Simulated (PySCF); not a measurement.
Gas-phase reaction: GeCl3 + H = GeHCl + Cl2

Method: PySCF energies plus ideal-gas RRHO corrections (1 bar). † marks an energy on the PBE0/def2-TZVP geometry and frequencies; other levels use their own. CCSD(T) freezes the core. 6-31G* has spherical d functions here. Open shells (unrestricted): GeCl3 (multiplicity 2), H (multiplicity 2); the rest are closed-shell singlets. B3LYP is the form with VWN-RPA correlation. Ge: all electrons, no relativistic terms. GeCl3, GeHCl: computed as isolated molecules; such fragments, hydroxides, amides, oligomers or adducts are transient or little studied in the gas. CCSD(T) isn't extrapolated to the basis-set limit. The harmonic model lacks anharmonicity and excited electronic states, which grow with temperature; levels with a mode under 35 cm⁻¹ are left out.

| level | ΔE electronic, kJ | ΔH°(298 K), kJ | ΔS°(298 K), J/K | ΔG°(1800 K), kJ |
|---|---|---|---|---|
| B3LYP/6-31G* | 64 | 72 | 35 | 37 |
| CCSD(T)/def2-SVP† | 93 | 101 | 36 | 64 |
| HF/6-31G* | 156 | 166 | 40 | 123 |
| HF/def2-TZVP† | 153 | 162 | 36 | 124 |
| M06-2X/def2-TZVP† | 101 | 109 | 36 | 72 |
| PBE/def2-SVP | 94 | 102 | 34 | 67 |
| PBE0/def2-QZVP† | 84 | 92 | 36 | 54 |
| LDA/def2-TZVP† | 70 | 78 | 36 | 41 |
ΔH° is lowest at B3LYP/6-31G* and highest at HF/6-31G*. No reference value is set beside these.
